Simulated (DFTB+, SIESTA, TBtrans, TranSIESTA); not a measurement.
**Transport through 1,8-octanediamine between two Ag chains (relaxed at zero bias, lead layers held)**

Aim: how much does the transmission of 1,8-octanediamine between two Ag chains (relaxed at zero bias, lead layers held) hang on the level of theory, and what does each level cost? The current runs along the third cell vector; the first and last atoms are layers of the leads.

Calculated with SIESTA 5.4.2, TranSIESTA 5.4.2, TBtrans 5.4.2, DFTB+ 25.1 and DFTB+ 25.1, with a numpy script; PBE, numerical atomic orbitals (DZP), PseudoDojo norm-conserving files converted to PSML; other levels are named step by step, in the first sound run; inputs show where later runs differ.

Most raw output is cut from this account.

## 1. Starting point

The cell holds 40 atoms: 10 Ag, 20 H, 2 N and 8 C. Cell: a = 11.463 Å, b = 11.279 Å, c = 37.441 Å, α = 90.0°, β = 90.0°, γ = 90.0°. Regions: left electrode layer, 3 atoms (3 Ag); scattering region, 34 atoms (4 Ag, 20 H, 2 N and 8 C); right electrode layer, 3 atoms (3 Ag). Vacuum lies along a and b. The structure's axis is c.

## 2. Relaxing the channel

The cell was put together by a script, and a conductance hangs on how the channel binds, so the channel relaxes first, in a cell of fixed length. The input lists the atoms that are held; the electrode layers are among them, since they must match the electrode run.

File RELAX.fdf:

```
SystemLabel RELAX
NumberOfAtoms 40
NumberOfSpecies 4
%block ChemicalSpeciesLabel
  1 47 Ag
  2 1 H
  3 7 N
  4 6 C
%endblock ChemicalSpeciesLabel
LatticeConstant 1.0 Ang
%block LatticeVectors
  11.463410 0.000000 0.000000
  0.000000 11.279430 0.000000
  0.000000 0.000000 37.441255
%endblock LatticeVectors
AtomicCoordinatesFormat Ang
%block AtomicCoordinatesAndAtomicSpecies
  5.731705 5.639715 1.330000 1
  5.731705 5.639715 3.990000 1
  5.731705 5.639715 6.650000 1
  5.731705 5.639715 9.310000 1
  5.731705 5.639715 11.970000 1
  3.698702 5.645934 13.108012 2
  4.351656 7.127799 13.298103 2
  4.460129 6.149262 13.561683 3
  3.649164 3.983659 14.885964 2
  4.338146 6.022996 15.010256 4
  5.388254 4.132893 15.117048 2
  3.384245 6.453958 15.333049 2
  4.420887 4.552975 15.420272 4
  5.142449 6.599922 15.476222 2
  4.215946 4.330856 16.922157 4
  4.160852 3.250000 17.102460 2
  3.250000 4.751155 17.227641 2
  6.303235 4.541668 17.440957 2
  5.355670 6.013393 17.672742 2
  5.333798 4.923542 17.782983 4
  5.138763 4.575058 19.260458 4
  5.121751 3.485157 19.382113 2
  4.167725 4.954029 19.601758 2
  7.223982 4.789480 19.782458 2
  6.270765 6.258738 20.002514 2
  6.253144 5.168796 20.123956 4
  6.058070 4.821119 21.601276 4
  6.038410 3.730312 21.719751 2
  5.085641 5.200106 21.940455 2
  8.146408 5.031589 22.137340 2
  7.191150 6.505575 22.352097 2
  7.172629 5.415849 22.460321 4
  6.962695 5.081644 23.864015 3
  6.973552 4.069193 23.981163 2
  7.740021 5.441051 24.416571 2
  5.731705 5.639715 25.471255 1
  5.731705 5.639715 28.131255 1
  5.731705 5.639715 30.791255 1
  5.731705 5.639715 33.451255 1
  5.731705 5.639715 36.111255 1
%endblock AtomicCoordinatesAndAtomicSpecies
XC.Functional GGA
XC.Authors PBE
PAO.BasisSize DZP
PAO.EnergyShift 0.01 Ry
PAO.SplitNorm 0.15
Mesh.Cutoff 300 Ry
ElectronicTemperature 800 K
Spin non-polarized
MaxSCFIterations 100
SCF.MustConverge false
SCF.DM.Tolerance 0.0002
SCF.H.Tolerance 0.002 eV
SCF.Mixer.Method Pulay
SCF.Mixer.Weight 0.1
SCF.Mixer.History 10
WriteMullikenPop 1
%block kgrid.MonkhorstPack
  1 0 0 0.0
  0 1 0 0.0
  0 0 3 0.0
%endblock kgrid.MonkhorstPack
MD.TypeOfRun Broyden
MD.Steps 40
MD.MaxForceTol 0.05 eV/Ang
MD.MaxDispl 0.15 Ang
Geometry.Must.Converge false
WriteForces true
WriteMDXmol true
%block Geometry.Constraints
  atom [1 -- 3]
  atom [38 -- 40]
%endblock Geometry.Constraints
```

Command:

```sh
> OMP_NUM_THREADS=1 mpirun -n 2 siesta RELAX.fdf > relax.out
```

The job ended after 9.6 min (2 MPI ranks of Intel Xeon 6975P-C (Granite Rapids), shared host; peak memory 1.2 GiB).

The steps of the relaxation:

```tsv
step	energy less that of the first step (eV)
1	0.0000
5	-0.5610
9	-0.6656
13	-0.6946
17	-0.7152
20	-0.7228
24	-0.7238
28	-0.7194
32	-0.7107
36	-0.7074
```

The atoms that moved most (Å):

```tsv
atom	dx	dy	dz	length
Ag36	-0.069	0.041	0.211	0.226
Ag5	0.079	-0.037	-0.208	0.226
H35	0.141	-0.076	0.078	0.178
H6	-0.124	0.087	-0.077	0.170
N33	0.097	-0.031	0.083	0.132
N8	-0.077	0.048	-0.077	0.119
H11	-0.009	-0.021	-0.114	0.116
H31	0.008	0.036	0.108	0.114
```

Final coordinates:

```xyz
40
Lattice="11.4634 0.0000 0.0000 0.0000 11.2794 0.0000 0.0000 0.0000 37.4413" Properties=species:S:1:pos:R:3
Ag    5.7317    5.6397    1.3300
Ag    5.7317    5.6397    3.9900
Ag    5.7317    5.6397    6.6500
Ag    5.7147    5.6515    9.2287
Ag    5.8106    5.6026   11.7615
H     3.5749    5.7333   13.0310
H     4.3066    7.1985   13.2332
N     4.3831    6.1975   13.4844
H     3.6090    3.9773   14.7931
C     4.3280    6.0195   14.9553
H     5.3788    4.1122   15.0028
H     3.3890    6.4661   15.3814
C     4.4030    4.5372   15.3513
H     5.1848    6.5862   15.3932
C     4.2070    4.3012   16.8665
H     4.1440    3.1991   17.0500
H     3.2101    4.7126   17.1736
H     6.3081    4.5305   17.4159
H     5.3392    6.0143   17.6414
C     5.3098    4.9015   17.7657
C     5.1362    4.5735   19.2644
H     5.1073    3.4613   19.3992
H     4.1390    4.9459   19.6143
H     7.2410    4.7913   19.8131
H     6.2771    6.2781   20.0282
C     6.2435    5.1659   20.1615
C     6.0770    4.8393   21.6604
H     6.0533    3.7269   21.8006
H     5.0962    5.2197   22.0436
H     8.1983    5.0855   22.1128
H     7.1992    6.5411   22.4596
C     7.2077    5.4249   22.5189
N     7.0601    5.0510   23.9469
H     7.0309    4.0210   24.0518
H     7.8813    5.3650   24.4946
Ag    5.6632    5.6811   25.6826
Ag    5.7588    5.6057   28.2137
Ag    5.7317    5.6397   30.7913
Ag    5.7317    5.6397   33.4513
Ag    5.7317    5.6397   36.1113
```

Numbers from this step:

```yaml
free_energy: -44342.3679 eV
fermi_energy: -3.263 eV
orbitals: 420
largest_force_component_on_a_free_atom: 0.04503 eV/Å
geometry_steps: 37
```

The path lists 10 of the run's 37 geometries, picked evenly, with step numbers rebuilt afterwards that can be off by one. From the first geometry to the last the energy changes by -0.708 eV.

## 3. Bulk run of the lead

This step: PBE, numerical atomic orbitals (DZP), PseudoDojo norm-conserving files converted to PSML; periodic bulk run (SIESTA 5.4.2).

System of this step: principal layer of the lead. The cell holds 3 atoms: 3 Ag. Its edges and angles: a = 11.463 Å, b = 11.279 Å, c = 7.980 Å, α = 90.0°, β = 90.0°, γ = 90.0°. Vacuum lies along a and b. The structure's axis is c.

First the electrode alone: a periodic run of one principal layer, saved for the self-energies. Its Fermi level is the reference for all that follows.

File ELEC.fdf:

```
SystemLabel ELEC
NumberOfAtoms 3
NumberOfSpecies 4
%block ChemicalSpeciesLabel
  1 47 Ag
  2 1 H
  3 7 N
  4 6 C
%endblock ChemicalSpeciesLabel
LatticeConstant 1.0 Ang
%block LatticeVectors
  11.463410 0.000000 0.000000
  0.000000 11.279430 0.000000
  0.000000 0.000000 7.980000
%endblock LatticeVectors
AtomicCoordinatesFormat Ang
%block AtomicCoordinatesAndAtomicSpecies
  5.731705 5.639715 1.330000 1
  5.731705 5.639715 3.990000 1
  5.731705 5.639715 6.650000 1
%endblock AtomicCoordinatesAndAtomicSpecies
XC.Functional GGA
XC.Authors PBE
PAO.BasisSize DZP
PAO.EnergyShift 0.01 Ry
PAO.SplitNorm 0.15
Mesh.Cutoff 300 Ry
ElectronicTemperature 300 K
Spin non-polarized
MaxSCFIterations 200
SCF.MustConverge true
SCF.DM.Tolerance 0.0001
SCF.H.Tolerance 0.001 eV
SCF.Mixer.Method Pulay
SCF.Mixer.Weight 0.1
SCF.Mixer.History 10
WriteMullikenPop 1
%block kgrid.MonkhorstPack
  1 0 0 0.0
  0 1 0 0.0
  0 0 38 0.0
%endblock kgrid.MonkhorstPack
Diag.ParallelOverK true
TS.HS.Save true
TS.DE.Save true
```

Command:

```sh
> OMP_NUM_THREADS=1 mpirun -n 2 siesta ELEC.fdf > dzp.lead.out
```

The job ended after 6.8 s (2 MPI ranks; peak memory 0.52 GiB).

This step gave:

- free energy: -12644.3611 eV
- Fermi energy: -4.185 eV
- orbitals: 57
- largest coupling past the next principal layer: 0 eV

SIESTA lists orbital radii in bohr. The longest on the lead's atoms, 6.90 bohr, is 3.65 Å, so two such orbitals overlap up to 7.30 Å; the nearest atoms of layers two apart are 10.64 Å apart. The projectors of the pseudopotentials let the Hamiltonian reach a little farther than the overlap.

The open system couples each principal layer to its neighbours alone. The stored Hamiltonian has no element past the next layer.

## 4. The junction at zero bias, case PBE, DZP

This step: PBE, numerical atomic orbitals (DZP), PseudoDojo norm-conserving files converted to PSML; open system by non-equilibrium Green functions (TranSIESTA 5.4.2).

System of this step: 1,8-octanediamine between two Ag chains as built, then relaxed. The cell holds 40 atoms: 10 Ag, 20 H, 2 N and 8 C. Its edges and angles: a = 11.463 Å, b = 11.279 Å, c = 37.441 Å, α = 90.0°, β = 90.0°, γ = 90.0°. Regions: left electrode layer, 3 atoms (3 Ag); scattering region, 34 atoms (4 Ag, 20 H, 2 N and 8 C); right electrode layer, 3 atoms (3 Ag). Vacuum lies along a and b. The structure's axis is c.

The scattering region is made self-consistent with the leads attached; the density comes from a contour in the complex plane, and the charge is free to flow in or out.

File DEV.fdf:

```
SystemLabel DEV
NumberOfAtoms 40
NumberOfSpecies 4
%block ChemicalSpeciesLabel
  1 47 Ag
  2 1 H
  3 7 N
  4 6 C
%endblock ChemicalSpeciesLabel
LatticeConstant 1.0 Ang
%block LatticeVectors
  11.463410 0.000000 0.000000
  0.000000 11.279430 0.000000
  0.000000 0.000000 37.441255
%endblock LatticeVectors
AtomicCoordinatesFormat Ang
%block AtomicCoordinatesAndAtomicSpecies
  5.731705 5.639715 1.330000 1
  5.731705 5.639715 3.990000 1
  5.731705 5.639715 6.650000 1
  5.714661 5.651452 9.228680 1
  5.810619 5.602553 11.761525 1
  3.574875 5.733299 13.031034 2
  4.306624 7.198469 13.233205 2
  4.383083 6.197522 13.484447 3
  3.609002 3.977346 14.793069 2
  4.327975 6.019500 14.955326 4
  5.378833 4.112217 15.002830 2
  3.389016 6.466108 15.381352 2
  4.402954 4.537240 15.351332 4
  5.184823 6.586219 15.393219 2
  4.207041 4.301179 16.866459 4
  4.143965 3.199084 17.050024 2
  3.210083 4.712556 17.173605 2
  6.308102 4.530517 17.415937 2
  5.339222 6.014309 17.641366 2
  5.309811 4.901521 17.765725 4
  5.136222 4.573500 19.264441 4
  5.107349 3.461282 19.399215 2
  4.139037 4.945868 19.614299 2
  7.240971 4.791270 19.813137 2
  6.277083 6.278066 20.028178 2
  6.243459 5.165861 20.161545 4
  6.077013 4.839265 21.660419 4
  6.053297 3.726891 21.800563 2
  5.096235 5.219675 22.043598 2
  8.198296 5.085486 22.112772 2
  7.199200 6.541114 22.459626 2
  7.207714 5.424934 22.518868 4
  7.060114 5.050971 23.946862 3
  7.030893 4.021048 24.051774 2
  7.881260 5.365001 24.494643 2
  5.663182 5.681074 25.682610 1
  5.758785 5.605688 28.213707 1
  5.731705 5.639715 30.791255 1
  5.731705 5.639715 33.451255 1
  5.731705 5.639715 36.111255 1
%endblock AtomicCoordinatesAndAtomicSpecies
XC.Functional GGA
XC.Authors PBE
PAO.BasisSize DZP
PAO.EnergyShift 0.01 Ry
PAO.SplitNorm 0.15
Mesh.Cutoff 300 Ry
ElectronicTemperature 300 K
Spin non-polarized
MaxSCFIterations 200
SCF.MustConverge true
SCF.DM.Tolerance 0.002
SCF.H.Tolerance 0.03 eV
TS.SCF.DM.Tolerance 0.0001
TS.SCF.H.Tolerance 2.205e-04 Ry
SCF.Mixer.Method Pulay
SCF.Mixer.Weight 0.1
SCF.Mixer.History 10
WriteMullikenPop 1
%block kgrid.MonkhorstPack
  1 0 0 0.0
  0 1 0 0.0
  0 0 5 0.0
%endblock kgrid.MonkhorstPack
%block TS.Elecs
  Left
  Right
%endblock TS.Elecs
%block TS.Elec.Left
  HS ELEC.TSHS
  DM-init bulk
  chemical-potential Left
  semi-inf-direction -A3
  electrode-position 1
  bulk true
  Eta 0.0001 eV
  Out-of-core true
  tbt.Out-of-core false
%endblock TS.Elec.Left
%block TS.Elec.Right
  HS ELEC.TSHS
  DM-init bulk
  chemical-potential Right
  semi-inf-direction +A3
  electrode-position end -1
  bulk true
  Eta 0.0001 eV
  Out-of-core true
  tbt.Out-of-core false
%endblock TS.Elec.Right
%block TS.ChemPots
  Left
  Right
%endblock TS.ChemPots
%block TS.ChemPot.Left
  mu V/2
  contour.eq
    begin
      C-Left
      T-Left
    end
%endblock TS.ChemPot.Left
%block TS.Contour.C-Left
  part circle
  from -110.0 eV + V/2 to -10 kT + V/2
  points 40
  method g-legendre
%endblock TS.Contour.C-Left
%block TS.Contour.T-Left
  part tail
  from prev to inf
  points 10
  method g-fermi
%endblock TS.Contour.T-Left
%block TS.ChemPot.Right
  mu -V/2
  contour.eq
    begin
      C-Right
      T-Right
    end
%endblock TS.ChemPot.Right
%block TS.Contour.C-Right
  part circle
  from -110.0 eV - V/2 to -10 kT - V/2
  points 40
  method g-legendre
%endblock TS.Contour.C-Right
%block TS.Contour.T-Right
  part tail
  from prev to inf
  points 10
  method g-fermi
%endblock TS.Contour.T-Right
TS.Elecs.Neglect.Principal true
TS.Contours.Eq.Pole 2.5 eV
%block TS.Contours.nEq
  neq
%endblock TS.Contours.nEq
%block TS.Contour.nEq.neq
  part line
  from -|V|/2 - 5 kT to |V|/2 + 5 kT
  delta 0.02 eV
  method mid-rule
%endblock TS.Contour.nEq.neq
SaveElectrostaticPotential true
DM.UseSaveDM true
SolutionMethod transiesta
TS.Voltage 0 eV
TS.SCF.dQ.Converge false
TS.Contours.nEq.Eta 0.005 eV
```

Command:

```sh
> OMP_NUM_THREADS=1 mpirun -n 2 siesta DEV.fdf > dzp.scf0.out
```

It took 52 s on 2 MPI ranks; peak memory 1.2 GiB.

Numbers from this step:

```yaml
orbitals: 420
excess_charge_of_the_open_region: -0.145 e
```

The open region is not held to a fixed charge; it ends 0.14 electron under neutrality, which is much: levels can be shifted.

## 5. Transmission at zero bias, case PBE, DZP

This step: PBE, numerical atomic orbitals (DZP), PseudoDojo norm-conserving files converted to PSML; open system by non-equilibrium Green functions (TBtrans 5.4.2).

T(E) comes from the Green function of the saved Hamiltonian with both leads attached, energy by energy.

File TBT.fdf:

```
TS.Voltage 0 eV
%block TBT.k
  1 0 0 0.0
  0 1 0 0.0
  0 0 1 0.0
%endblock TBT.k
%block TBT.Contour.line
  from -2.0125 eV to 2.0125 eV
  delta 0.025 eV
  method mid-rule
%endblock TBT.Contour.line
TBT.T.Bulk true
TBT.DOS.Gf true
TBT.T.Eig 3
TBT.Elecs.Eta 0.0001 eV
TBT.DOS.A true
TBT.Current.Orb true
%include DEV.fdf
```

Command:

```sh
> OMP_NUM_THREADS=1 mpirun -n 2 tbtrans TBT.fdf > dzp.tbt0.out
```

The job ended after 2.7 s (2 MPI ranks; peak memory 0.24 GiB).

Numbers from this step:

| Property | Result |
| --- | --- |
| transmission at the Fermi level | 5.71e-7 |
| open channels of the lead | 0.9997 |
| conductance | 5.72e-7 G₀ |
| thermopower | 0.05396 μV/K |

One spin; set to 0 where a lead has no channel. Transmission against energy, zero at the Fermi level:

energy (eV), transmission and a bar:
```
   -2.000    0.00000 ##
   -1.950    0.00000 #####
   -1.900    0.00000 ###
   -1.800    0.00000 ###
   -1.700    0.00000 ####
   -1.625    0.00000 ########
   -1.600    0.00000 #
   -1.500    0.00000 #########
   -1.475    0.00000 ##############################
   -1.400    0.00000 
   -1.300    0.00000 
   -1.200    0.00000 
   -1.100    0.00000 
   -1.000    0.00000 #######
   -0.900    0.00000 #########
   -0.800    0.00000 ########
   -0.700    0.00000 ########
   -0.600    0.00000 ########
   -0.500    0.00000 ########
   -0.400    0.00000 #######
   -0.300    0.00000 #######
   -0.200    0.00000 #######
   -0.100    0.00000 #######
    0.000    0.00000 #######
    0.100    0.00000 #######
    0.200    0.00000 #######
    0.300    0.00000 #######
    0.400    0.00000 #######
    0.500    0.00000 ########
    0.600    0.00000 ########
    0.700    0.00000 ########
    0.800    0.00000 ########
    0.900    0.00000 #########
    1.000    0.00000 #########
    1.100    0.00000 ##########
    1.200    0.00000 ##########
    1.300    0.00000 ##########
    1.400    0.00000 ###########
    1.500    0.00000 ###########
    1.600    0.00000 ###########
    1.700    0.00000 ############
    1.800    0.00000 ############
    1.900    0.00000 ############
    2.000    0.00000 ############
```

Mulliken DOS an atom, one spin over height of the atomic layer and energy from the Fermi level.

log10 of the mean of each cell in states/eV; the least values stand at a floor. Values, 12 rows by 16 columns:
```
-0.9 -0.9 -2.4 -1.9 -2.6 -2.6 -2.6 -2.6 -2.6 -2.6 -2.6 -2.6 -2.1 -2.4 -0.9 -0.9
-0.9 -0.9 -2.5 -1.9 -2.6 -2.6 -2.6 -2.6 -2.6 -2.6 -2.6 -2.6 -2.1 -2.5 -0.9 -0.9
-1.0 -0.9 -2.5 -1.9 -2.6 -2.6 -2.6 -2.6 -2.6 -2.6 -2.6 -2.6 -2.1 -2.5 -0.9 -1.0
-1.0 -0.9 -2.5 -1.8 -2.6 -2.6 -2.6 -2.6 -2.6 -2.6 -2.6 -2.6 -2.1 -2.5 -0.9 -1.0
-1.1 -0.8 -2.6 -1.8 -2.6 -2.6 -2.6 -2.6 -2.6 -2.6 -2.6 -2.6 -2.0 -2.5 -0.8 -1.1
-1.1 -0.8 -2.6 -1.7 -2.6 -2.6 -2.6 -2.6 -2.6 -2.6 -2.6 -2.6 -2.0 -2.5 -0.8 -1.1
-0.9 -0.7 -2.6 -1.7 -2.6 -2.6 -2.6 -2.6 -2.6 -2.6 -2.6 -2.6 -1.9 -2.5 -0.7 -0.9
-0.4 -0.6 -2.5 -1.6 -2.6 -2.6 -2.6 -2.6 -2.6 -2.6 -2.6 -2.6 -1.8 -2.5 -0.6 -0.4
 0.0 -0.5 -2.5 -1.4 -2.6 -2.6 -2.6 -2.6 -2.6 -2.6 -2.6 -2.5 -1.7 -2.4 -0.5  0.0
-0.5 -1.1 -2.6 -2.0 -2.6 -2.6 -2.6 -2.6 -2.6 -2.6 -2.6 -2.6 -2.2 -2.5 -1.1 -0.5
 0.3 -0.3 -2.5 -2.0 -2.6 -2.6 -2.6 -2.6 -2.6 -2.6 -2.6 -2.6 -2.2 -2.5 -0.3  0.3
 0.6 -0.2 -2.6 -1.8 -2.6 -2.6 -2.6 -2.6 -2.6 -2.6 -2.5 -2.3 -1.6 -1.9  0.5  2.5
```
Columns: height of the atomic layer (Å) from 9.23 to 28.2 (not evenly spaced); rows upwards: energy from the Fermi level (eV) from -2 to 2.

One spin. The open channels of the lead by energy, zero at the Fermi level:

```tsv
energy (eV)	open channels of the lead
-2.000	3.00
-1.900	3.00
-1.800	3.00
-1.700	3.00
-1.600	0.999
-1.500	0.998
-1.400	7.3e-8
-1.300	3.6e-9
-1.200	1.5e-8
-1.100	0.992
-1.000	0.999
-0.900	0.999
-0.800	0.999
-0.700	0.999
-0.600	0.999
-0.500	0.999
-0.400	1.000
-0.300	1.000
-0.200	1.000
-0.100	1.000
0.000	1.000
0.100	1.000
0.200	1.000
0.300	1.000
0.400	1.000
0.500	1.000
0.600	1.000
0.700	1.000
0.800	1.000
0.900	1.000
1.000	1.000
1.100	1.000
1.200	1.000
1.300	1.000
1.400	1.000
1.500	1.000
1.600	1.000
1.700	1.000
1.800	1.000
1.900	1.000
2.000	1.000
```

The eigenchannel transmission by energy, zero at the Fermi level:

```tsv
energy (eV)	channel 1	channel 2	channel 3
-2.000	1.7e-7	2.8e-8	1.8e-11
-1.900	1.8e-7	2.6e-8	1.8e-11
-1.800	2.0e-7	2.4e-8	2.3e-11
-1.700	2.7e-7	3.1e-8	4.1e-11
-1.600	8.5e-8	9.9e-12	8.8e-16
-1.500	7.4e-7	1.1e-15	1.7e-18
-1.400	6.8e-14	5.3e-17	8.7e-19
-1.300	2.4e-15	8.0e-18	1.3e-18
-1.200	1.3e-15	2.4e-18	2.4e-18
-1.100	2.7e-8	2.0e-18	1.5e-18
-1.000	5.9e-7	1.7e-18	1.3e-18
-0.900	6.9e-7	8.7e-19	6.5e-19
-0.800	6.8e-7	1.7e-18	1.3e-18
-0.700	6.5e-7	1.1e-18	8.7e-19
-0.600	6.3e-7	2.2e-18	1.5e-18
-0.500	6.1e-7	1.7e-18	1.3e-18
-0.400	6.0e-7	1.5e-18	1.1e-18
-0.300	5.9e-7	1.3e-18	1.3e-18
-0.200	5.8e-7	2.0e-18	8.7e-19
-0.100	5.7e-7	8.7e-19	6.5e-19
0.000	5.7e-7	8.7e-19	8.7e-19
0.100	5.7e-7	1.3e-18	8.7e-19
0.200	5.8e-7	1.3e-18	1.3e-18
0.300	5.9e-7	1.1e-18	8.7e-19
0.400	6.0e-7	1.3e-18	6.5e-19
0.500	6.1e-7	8.7e-19	8.7e-19
0.600	6.3e-7	2.0e-18	6.5e-19
0.700	6.5e-7	1.5e-18	1.1e-18
0.800	6.8e-7	1.1e-18	1.1e-18
0.900	7.1e-7	1.5e-18	6.5e-19
1.000	7.4e-7	1.3e-18	8.7e-19
1.100	7.7e-7	1.3e-18	1.1e-18
1.200	8.0e-7	1.3e-18	1.3e-18
1.300	8.4e-7	1.5e-18	1.1e-18
1.400	8.7e-7	1.1e-18	8.7e-19
1.500	9.0e-7	8.7e-19	8.7e-19
1.600	9.3e-7	1.3e-18	8.7e-19
1.700	9.5e-7	1.3e-18	1.1e-18
1.800	9.6e-7	6.5e-19	6.5e-19
1.900	9.6e-7	1.1e-18	1.1e-18
2.000	9.4e-7	1.5e-18	1.3e-18
```

The conductance is 5.7e-7 G0. At the Fermi level one eigenchannel carries it, with T = 5.7e-7. By hand: With G0 = 2e²/h = 77.48 µS, G = 5.7e-7 × 77.48 µS = 4.4e-5 µS, a resistance of 22.6 GΩ.

## 6. The junction at zero bias, case basis SZP

This step: PBE, numerical atomic orbitals (SZP), PseudoDojo norm-conserving files converted to PSML; open system by non-equilibrium Green functions (TranSIESTA 5.4.2).

Changed here: basis SZP. A smaller basis is cheaper as a rule and a larger one more complete; the conductance shows what that is worth. The electrode was run again at this level first.

DEV.fdf, as its differences from that of step 4:

```diff
@@ -60,3 +60,3 @@
 XC.Authors PBE
-PAO.BasisSize DZP
+PAO.BasisSize SZP
 PAO.EnergyShift 0.01 Ry
```

Command:

```sh
> OMP_NUM_THREADS=1 mpirun -n 2 siesta DEV.fdf > szp.scf0.out
```

The job ended after 44 s (2 MPI ranks; peak memory 1.1 GiB).

Numbers from this step:

```
orbitals                         : 300
excess charge of the open region : -0.162 e
```

The open region is not held to a fixed charge; it ends 0.16 electron under neutrality, which is much: levels can be shifted. The largest force on an atom between the electrode layers and over 3 Å from them is 2.3 eV/Å.

[end of part 1 of 2]

[Logs are printed without paths, hosts, clocks, repeated set-up lines and the standing remarks that a program may print on its own settings, such as how far it seeks lower states.]

[Hosts, paths, dates, database ids (printed as entryN), source tags and the programs' standing remarks are cut or masked in the printed files.]
